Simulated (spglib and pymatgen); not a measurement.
Pr2(TlIn)3 in Pmmm

Space group Pmmm (No. 47); a = 4.765 Å, b = 4.821 Å, c = 9.461 Å, α = 90.00°, β = 90.00°, γ = 90.00°

| atom | site | symmetry | x | y | z |
|---|---|---|---|---|---|
| Pr | 2q | mm2 | 0.0000 | 0.0000 | 0.2512 |
| Tl | 1e | mmm | 0.0000 | 0.5000 | 0.0000 |
| Tl | 1d | mmm | 0.5000 | 0.0000 | 0.5000 |
| Tl | 1b | mmm | 0.5000 | 0.0000 | 0.0000 |
| In | 2t | mm2 | 0.5000 | 0.5000 | 0.2542 |
| In | 1g | mmm | 0.0000 | 0.5000 | 0.5000 |

Q: Decompose the zone-centre vibrations into irreducible representations and say which are IR or Raman active.

A: Point group mmm, 8 atoms in the primitive cell, 24 modes. Γ = 2Ag + 2B2g + 2B3g + 6B1u + 6B2u + 6B3u. Acoustic: B1u + B2u + B3u. IR active: 5B1u + 5B2u + 5B3u. Raman active: 2Ag + 2B2g + 2B3g. Silent: none. (Labels as in phonopy's character tables, standard setting.)

The structure is the DFT-relaxed one (GGA, GGA+U or r2SCAN) of Materials Project entry mp-1219932. (spglib and pymatgen; tolerance 0.01 Å.)
